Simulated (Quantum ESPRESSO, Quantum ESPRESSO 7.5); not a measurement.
## TlSrF3 (cubic perovskite type): gap and tunnelling decay against the lattice constant

Wanted: energy, gap and decay constants of TlSrF3 (cubic perovskite type) over a range of lattice constants.

Method: plane-wave DFT, PBE, GBRV ultrasoft pseudopotentials, in Quantum ESPRESSO 7.5.

Report form: the programs' logs are mostly left out.

The structure was built from a prototype and need not be the compound's stable phase.

## (1) Set-up

Symmetry: Pm-3m, No. 221, cubic system. Conventional cell: a = 4.500 Å, b = 4.500 Å, c = 4.500 Å, α = 90.00°, β = 90.00°, γ = 90.00°. Nearest to Tl lie 12 F at 3.18 Å. F has 2 Sr at 2.25 Å nearest. Nearest to Sr lie 6 F at 2.25 Å. Farther neighbours and most contacts between anions are not listed.

## (2) Self-consistent run, a = 4.5 Å

pwcond needs a cell whose third axis lies along the current and stands perpendicular to the other two.

Contents of a0.scf.in:

```
&control
  prefix = 'a0.scf'
  outdir = './out'
  pseudo_dir = './pseudo'
  calculation = 'scf'
  tprnfor = .true.
/
&system
  ibrav = 0
  nat = 5
  ntyp = 3
  ecutwfc = 40
  ecutrho = 200
  occupations = 'fixed'
  nbnd = 26
/
&electrons
  conv_thr = 1e-09
  mixing_beta = 0.6
  electron_maxstep = 120
/
ATOMIC_SPECIES
  Tl  204.3800  tl_pbe_v1.2.uspp.F.UPF
  F   18.9984  f_pbe_v1.4.uspp.F.UPF
  Sr  87.6200  sr_pbe_v1.uspp.F.UPF
CELL_PARAMETERS angstrom
  4.50000000000000 0.00000000000000 0.00000000000000
  0.00000000000000 4.50000000000000 0.00000000000000
  0.00000000000000 0.00000000000000 4.50000000000000
ATOMIC_POSITIONS crystal
  Tl  0.000000000000 0.000000000000 0.000000000000
  F   0.500000000000 0.500000000000 0.000000000000
  Sr  0.500000000000 0.500000000000 0.500000000000
  F   0.500000000000 0.000000000000 0.500000000000
  F   0.000000000000 0.500000000000 0.500000000000
K_POINTS automatic
  6 6 6 0 0 0
```

Launch:

```
$ OMP_NUM_THREADS=1 mpirun -n 4 pw.x -nk 4 -in a0.scf.in > a0.scf.out
```

It took 5 s on 4 MPI ranks of Intel Xeon 6975P-C (Granite Rapids), shared host; peak memory 0.4 GiB; 19 s of CPU time.

Numbers from this step:

- free energy: -4918.9437 eV
- valence top, on the run's zero: 3.944 eV
- conduction bottom, on the run's zero: 8.362 eV
- gap by band count: 4.418 eV

## (3) Complex bands with pwcond.x, a = 4.5 Å

ikind = 0 solves one period of the crystal for all kz, real and complex, at each energy and k across. ewind and epsproj trim the two-dimensional plane-wave basis; nz1 sets the subslabs.

Contents of a0.cbs.in:

```
&inputcond
  outdir = './out'
  prefixl = 'a0.scf'
  band_file = 'a0.cbs'
  ikind = 0
  ewind = 4.0
  epsproj = 1e-05
  nz1 = 7
  energy0 = 9.45
  denergy = -0.35
/
3
  0.00000000 0.00000000 1.00000000
  0.50000000 0.00000000 1.00000000
  0.50000000 0.50000000 1.00000000
31
```

Launch:

```
$ OMP_NUM_THREADS=1 mpirun -n 4 pwcond.x -in a0.cbs.in > a0.cbs.out
```

It took 87 s on 4 MPI ranks; peak memory 0.36 GiB; 5.8 min of CPU time.

Read from the output:

- peak of the smallest κ at (1/2, 1/2): 0.485 Å⁻¹

K across = (0, 0) in the cell's reciprocal vectors; values within 0.0025 1/Å of each other count once, columns are sorted by size at each energy, a dash where no further value was kept. Table of Im kz of the slowest decaying states by energy, zero at the highest filled level of the SCF mesh:

```
energy (eV)  decay 1 (Å⁻¹)  decay 2 (Å⁻¹)  decay 3 (Å⁻¹)
      -1.05          0.154          0.172           1.26
      -0.70          0.489          0.616          0.747
      -0.35          0.595          0.758          0.865
       0.00          0.156          0.656          0.763
       0.35          0.204          0.239            0.7
       0.70          0.267          0.294          0.731
       1.05          0.303          0.334          0.754
       1.40          0.322          0.367          0.772
       1.75           0.33          0.393          0.785
       2.10           0.33          0.415          0.795
       2.45          0.321          0.434          0.802
       2.80          0.305          0.449          0.807
       3.15          0.281          0.462           0.81
       3.50          0.248          0.473          0.812
       3.85          0.201          0.482          0.813
       4.55          0.495          0.812           0.83
       4.90          0.499          0.799          0.812
       5.25          0.501           0.76          0.812
       5.60          0.502           0.71          0.814
       5.95          0.502          0.645           0.82
       6.30          0.499          0.558          0.829
       6.65          0.434          0.496           0.81
       7.00          0.204           0.49          0.782
       7.35          0.483           0.75          0.898
       7.70          0.036          0.092          0.473
       8.05          0.103          0.234          0.462
       8.40          0.131          0.264          0.447
       8.75          0.145          0.256          0.429
       9.10           0.15          0.222          0.407
       9.45          0.147          0.152          0.379
```

K across = (1/2, 0) in the cell's reciprocal vectors; values within 0.0025 1/Å of each other count once, columns are sorted by size at each energy, a dash where no further value was kept. Table of Im kz of the slowest decaying states by energy, zero at the highest filled level of the SCF mesh:

```
energy (eV)  decay 1 (Å⁻¹)  decay 2 (Å⁻¹)  decay 3 (Å⁻¹)
      -1.05          0.085          0.121          0.325
      -0.70          0.315          0.385          0.479
      -0.35          0.214          0.343           0.48
       0.00          0.151          0.531          0.656
       0.35          0.234          0.498          0.563
       0.70          0.287           0.58          0.669
       1.05          0.325          0.588          0.699
       1.40          0.355          0.589          0.691
       1.75          0.377          0.585          0.671
       2.10          0.392          0.576          0.647
       2.45          0.401          0.564          0.619
       2.80            0.4          0.552          0.589
       3.15          0.385          0.541          0.556
       3.50          0.352          0.519          0.535
       3.85          0.295          0.478          0.532
       4.55          0.377          0.533          0.772
       4.90          0.308          0.534          0.762
       5.25          0.212          0.535           0.75
       5.60          0.096          0.535          0.736
       5.95          0.234          0.535           0.72
       6.30          0.298          0.534          0.702
       6.65          0.339          0.531          0.682
       7.00          0.365          0.528          0.658
       7.35          0.153          0.381          0.524
       7.70          0.223           0.39          0.518
       8.05          0.267          0.392          0.512
       8.40          0.299          0.388          0.504
       8.75          0.326          0.379          0.474
       9.10          0.355          0.363          0.407
       9.45          0.308          0.341          0.417
```

K across = (1/2, 1/2) in the cell's reciprocal vectors; values within 0.0025 1/Å of each other count once, columns are sorted by size at each energy, a dash where no further value was kept. The Im kz of the slowest decaying states by energy, zero at the highest filled level of the SCF mesh:

```
energy (eV)  decay 1 (Å⁻¹)  decay 2 (Å⁻¹)  decay 3 (Å⁻¹)
      -1.05          0.935           1.09           1.42
      -0.70          0.645          0.829           1.43
      -0.35          0.613           1.01           1.42
       0.00          0.153          0.213          0.681
       0.35          0.237          0.318           0.72
       0.70          0.291          0.389          0.746
       1.05          0.332          0.444          0.762
       1.40          0.364           0.49          0.772
       1.75           0.39          0.529          0.776
       2.10          0.412          0.564          0.776
       2.45           0.43          0.596          0.772
       2.80          0.446          0.627           0.72
       3.15          0.459          0.657          0.849
       3.50          0.469          0.609          0.691
       3.85          0.478          0.562          0.728
       4.55          0.449          0.491          0.828
       4.90          0.373          0.494          0.824
       5.25          0.261          0.497          0.704
       5.60          0.497          0.573          0.854
       5.95          0.423          0.497           0.84
       6.30          0.198          0.495          0.824
       6.65          0.221          0.491          0.804
       7.00          0.317          0.486          0.781
       7.35          0.185          0.375           0.48
       7.70          0.261          0.417          0.471
       8.05          0.297          0.449           0.46
       8.40          0.315          0.447          0.473
       8.75          0.323          0.432          0.493
       9.10          0.322          0.412          0.511
       9.45          0.315          0.388          0.486
```

## (4) Ground state, a = 4.644 Å

a1.scf.in, as its differences from the input of step 2:

```diff
@@ -1,3 +1,3 @@
 &control
-  prefix = 'a0.scf'
+  prefix = 'a1.scf'
   outdir = './out'
@@ -26,5 +26,5 @@
 CELL_PARAMETERS angstrom
-  4.50000000000000 0.00000000000000 0.00000000000000
-  0.00000000000000 4.50000000000000 0.00000000000000
-  0.00000000000000 0.00000000000000 4.50000000000000
+  4.64400000000000 0.00000000000000 0.00000000000000
+  0.00000000000000 4.64400000000000 0.00000000000000
+  0.00000000000000 0.00000000000000 4.64400000000000
 ATOMIC_POSITIONS crystal
```

Launch:

```
$ OMP_NUM_THREADS=1 mpirun -n 4 pw.x -nk 4 -in a1.scf.in > a1.scf.out
```

Wall time 5.4 s (4 MPI ranks); peak memory 0.41 GiB; 21 s of CPU time.

Read from the output:

| Quantity | Value |
| --- | --- |
| free energy | -4919.3442 eV |
| valence top, on the run's zero | 2.895 eV |
| conduction bottom, on the run's zero | 7.325 eV |
| gap by band count | 4.429 eV |

## (5) Complex band structure, a = 4.644 Å

a1.cbs.in, as its differences from the input of step 3:

```diff
@@ -2,4 +2,4 @@
   outdir = './out'
-  prefixl = 'a0.scf'
-  band_file = 'a0.cbs'
+  prefixl = 'a1.scf'
+  band_file = 'a1.cbs'
   ikind = 0
```

Launch:

```
$ OMP_NUM_THREADS=1 mpirun -n 4 pwcond.x -in a1.cbs.in > a1.cbs.out
```

The job ended after 97 s (4 MPI ranks; peak memory 0.37 GiB).

This step gave:

* peak of the smallest κ at (1/2, 1/2): 0.494 Å⁻¹

K across = (0, 0) in the cell's reciprocal vectors; values within 0.0025 1/Å of each other count once, columns are sorted by size at each energy, a dash where no further value was kept. The Im kz of the slowest decaying states by energy, zero at the highest filled level of the SCF mesh:

```
energy (eV)  decay 1 (Å⁻¹)  decay 2 (Å⁻¹)  decay 3 (Å⁻¹)
      -1.05            0.1          0.173            0.4
      -0.70          0.047          0.218          0.336
      -0.35          0.556          0.667          0.741
       0.00          0.173          0.612          0.761
       0.35          0.224          0.258           0.68
       0.70           0.29          0.313          0.723
       1.05          0.326          0.354          0.753
       1.40          0.345          0.385          0.775
       1.75          0.352          0.411          0.791
       2.10           0.35          0.432          0.804
       2.45           0.34          0.449          0.812
       2.80          0.322          0.464          0.819
       3.15          0.297          0.476          0.823
       3.50          0.261          0.485          0.825
       3.85          0.212          0.492          0.827
       4.20          0.137          0.498          0.827
       4.55          0.502          0.827          0.923
       4.90          0.504          0.792          0.829
       5.25          0.504          0.747          0.832
       5.60          0.503          0.689          0.837
       5.95            0.5          0.612          0.845
       6.30          0.496          0.503           0.82
       6.65          0.328          0.489          0.793
       7.00           0.48          0.763          0.914
       7.35          0.031          0.089          0.469
       7.70          0.103          0.263          0.456
       8.05          0.131            0.3          0.439
       8.40          0.145          0.299          0.417
       8.75          0.149          0.272          0.391
       9.10          0.145          0.219          0.357
       9.45          0.117          0.132          0.312
```

## (6) SCF with pw.x, a = 4.787 Å

a2.scf.in, as its differences from the input of step 4:

```diff
@@ -1,3 +1,3 @@
 &control
-  prefix = 'a1.scf'
+  prefix = 'a2.scf'
   outdir = './out'
@@ -26,5 +26,5 @@
 CELL_PARAMETERS angstrom
-  4.64400000000000 0.00000000000000 0.00000000000000
-  0.00000000000000 4.64400000000000 0.00000000000000
-  0.00000000000000 0.00000000000000 4.64400000000000
+  4.78700000000000 0.00000000000000 0.00000000000000
+  0.00000000000000 4.78700000000000 0.00000000000000
+  0.00000000000000 0.00000000000000 4.78700000000000
 ATOMIC_POSITIONS crystal
```

Launch:

```
$ OMP_NUM_THREADS=1 mpirun -n 4 pw.x -nk 4 -in a2.scf.in > a2.scf.out
```

Elapsed: 6.2 s, on 4 MPI ranks; peak memory 0.43 GiB; 24 s of CPU time.

Numbers from this step:

| Quantity | Value |
| --- | --- |
| free energy | -4919.4427 eV |
| valence top, on the run's zero | 2.020 eV |
| conduction bottom, on the run's zero | 6.416 eV |
| gap by band count | 4.396 eV |

The run needed 11 iterations to bring the estimated error under 1e-09 Ry.

## (7) Complex band structure, a = 4.787 Å

a2.cbs.in, as its differences from the input of step 5:

```diff
@@ -2,4 +2,4 @@
   outdir = './out'
-  prefixl = 'a1.scf'
-  band_file = 'a1.cbs'
+  prefixl = 'a2.scf'
+  band_file = 'a2.cbs'
   ikind = 0
```

Launch:

```
$ OMP_NUM_THREADS=1 mpirun -n 4 pwcond.x -in a2.cbs.in > a2.cbs.out
```

It took 1.8 min on 4 MPI ranks; peak memory 0.39 GiB; 7.1 min of CPU time.

Read from the output:

| Quantity | Value |
| --- | --- |
| peak of the smallest κ at (1/2, 1/2) | 0.498 Å⁻¹ |

K across = (0, 0) in the cell's reciprocal vectors; values within 0.0025 1/Å of each other count once, columns are sorted by size at each energy, a dash where no further value was kept. The Im kz of the slowest decaying states by energy, zero at the highest filled level of the SCF mesh:

```
energy (eV)  decay 1 (Å⁻¹)  decay 2 (Å⁻¹)  decay 3 (Å⁻¹)
      -1.05          0.263          0.575          0.651
      -0.70          0.303          0.605           1.44
       0.00          0.182          0.552          0.733
       0.35          0.246          0.273          0.655
       1.05          0.351           0.37           0.75
       1.40          0.368          0.402          0.777
       2.10          0.369          0.447          0.811
       2.45          0.357          0.463          0.821
       2.80          0.337          0.476          0.828
       3.50          0.269          0.494          0.836
       3.85          0.216            0.5          0.839
       4.55          0.506          0.819          0.842
       4.90          0.506          0.778          0.845
       5.60          0.501          0.656          0.851
       5.95          0.495          0.558          0.828
       6.30          0.408          0.487          0.802
       7.00          0.028          0.086          0.465
       7.35          0.103          0.291          0.449
       8.05          0.143          0.336          0.405
       8.40          0.143          0.313          0.375
       9.10          0.109          0.189          0.282
       9.45          0.025          0.209          0.355
```

K across = (1/2, 0) in the cell's reciprocal vectors; values within 0.0025 1/Å of each other count once, columns are sorted by size at each energy, a dash where no further value was kept. The Im kz of the slowest decaying states by energy, zero at the highest filled level of the SCF mesh:

```
energy (eV)  decay 1 (Å⁻¹)  decay 2 (Å⁻¹)  decay 3 (Å⁻¹)
      -1.05          0.353          0.434          0.589
      -0.70          0.108          0.134          0.231
       0.00          0.179          0.386          0.487
       0.35          0.267           0.49           0.55
       1.05           0.36          0.602          0.751
       1.40          0.388          0.609          0.742
       2.10          0.421          0.602          0.664
       2.45          0.426          0.592          0.627
       2.80          0.422           0.58           0.59
       3.50          0.368          0.509          0.561
       3.85          0.306          0.461          0.556
       4.55          0.341          0.551          0.797
       4.90          0.253          0.549          0.787
       5.60           0.21          0.543           0.76
       5.95          0.285          0.539          0.744
       6.30          0.327          0.534          0.725
       7.00          0.179          0.365           0.52
       7.35          0.232          0.369          0.511
       8.05          0.288          0.353          0.489
       8.40          0.306          0.334          0.475
       9.10          0.266          0.343          0.371
       9.45          0.156           0.21           0.29
```

K across = (1/2, 1/2) in the cell's reciprocal vectors; values within 0.0025 1/Å of each other count once, columns are sorted by size at each energy, a dash where no further value was kept. Im kz of the slowest decaying states against energy, zero at the highest filled level of the SCF mesh:

```
energy (eV)  decay 1 (Å⁻¹)  decay 2 (Å⁻¹)  decay 3 (Å⁻¹)
      -1.05           1.05           1.15           1.18
      -0.70          0.031          0.984           1.26
      -0.35           0.89           1.02           1.32
       0.00          0.188          0.255          0.551
       0.35          0.274           0.36          0.686
       0.70          0.329          0.433           0.73
       1.05           0.37           0.49          0.756
       1.40          0.401          0.538          0.771
       1.75          0.425          0.581          0.779
       2.10          0.445           0.62          0.781
       2.45          0.461          0.659          0.778
       2.80          0.474           0.69          0.699
       3.15          0.484           0.64          0.745
       3.50          0.492          0.593          0.801
       3.85          0.498          0.544          0.873
       4.20          0.486          0.501          0.883
       4.55          0.415          0.503          0.755
       4.90          0.316          0.504           0.63
       5.25          0.115          0.502           0.87
       5.60          0.356          0.499          0.856
       5.95           0.07          0.494          0.839
       6.30          0.259          0.487          0.818
       6.65          0.342          0.478          0.795
       7.00          0.207          0.394          0.466
       7.35          0.263          0.429          0.452
       7.70          0.289          0.435          0.455
       8.05          0.301          0.415          0.474
       8.40          0.302          0.389           0.49
       8.75          0.296          0.356          0.503
       9.10          0.281          0.313          0.463
       9.45          0.251          0.257          0.352
```

## (8) Ground state, a = 4.931 Å

a3.scf.in, as its differences from the input of step 6:

```diff
@@ -1,3 +1,3 @@
 &control
-  prefix = 'a2.scf'
+  prefix = 'a3.scf'
   outdir = './out'
@@ -26,5 +26,5 @@
 CELL_PARAMETERS angstrom
-  4.78700000000000 0.00000000000000 0.00000000000000
-  0.00000000000000 4.78700000000000 0.00000000000000
-  0.00000000000000 0.00000000000000 4.78700000000000
+  4.93100000000000 0.00000000000000 0.00000000000000
+  0.00000000000000 4.93100000000000 0.00000000000000
+  0.00000000000000 0.00000000000000 4.93100000000000
 ATOMIC_POSITIONS crystal
```

Launch:

```
$ OMP_NUM_THREADS=1 mpirun -n 4 pw.x -nk 4 -in a3.scf.in > a3.scf.out
```

The job ended after 6.2 s (4 MPI ranks; peak memory 0.45 GiB; 24 s of CPU time).

Numbers from this step:

```
free energy                          : -4919.3242 eV
valence top, on the run's zero       : 1.285 eV
conduction bottom, on the run's zero : 5.604 eV
gap by band count                    : 4.319 eV
```

[end of part 1 of 2]

[Logs are printed without paths, hosts, clocks, repeated set-up lines and the standing remarks that a program may print on its own settings, such as how far it seeks lower states.]

[Hosts, paths, dates, database ids (printed as entryN), source tags and the programs' standing remarks are cut or masked in the printed files.]

[Maps of the electrostatic potential energy from the unnamed code leave out the sawtooth potential of an applied field or a dipole correction, so their vacuum need not be flat; planar profiles and work functions include it.]
